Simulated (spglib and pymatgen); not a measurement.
DySiNi in Pnma

Space group Pnma (No. 62); a = 6.852 Å, b = 4.140 Å, c = 7.110 Å, α = β = γ = 90.00°

| atom | site | symmetry | x | y | z |
|---|---|---|---|---|---|
| Dy | 4c | .m. | 0.4902 | 0.2500 | 0.2016 |
| Si | 4c | .m. | 0.1918 | 0.7500 | 0.0891 |
| Ni | 4c | .m. | 0.1843 | 0.2500 | 0.9195 |

In the conventional cell, repeated periodically, the Dy atom at (0.4902, 0.2500, 0.2016) of the first cell is removed; no atom relaxes.

**Question.** What space group results, and how do the sites split?

**Answer.** Monoclinic, point group m (order 2, from 8), Pearson symbol mP11. (No energy is implied.) Sites in one of the equivalent settings:

Space group Pm (No. 6); a = 6.8521 Å, b = 4.1396 Å, c = 7.1100 Å, α = 90.00°, β = 90.00°, γ = 90.00°

```tsv
atom	site	symmetry	x	y	z
Dy	1b	m	0.5098	0.5000	0.7984
Dy	1b	m	0.0098	0.5000	0.7016
Dy	1a	m	0.9902	0.0000	0.2984
Si	1a	m	0.8082	0.0000	0.9109
Si	1b	m	0.1918	0.5000	0.0891
Si	1b	m	0.6918	0.5000	0.4109
Si	1a	m	0.3082	0.0000	0.5891
Ni	1a	m	0.6843	0.0000	0.5805
Ni	1b	m	0.3157	0.5000	0.4195
Ni	1b	m	0.8157	0.5000	0.0805
Ni	1a	m	0.1843	0.0000	0.9195
```

Structure: Materials Project mp-1212898, relaxed with DFT. (spglib and pymatgen; tolerance 0.01 Å.)
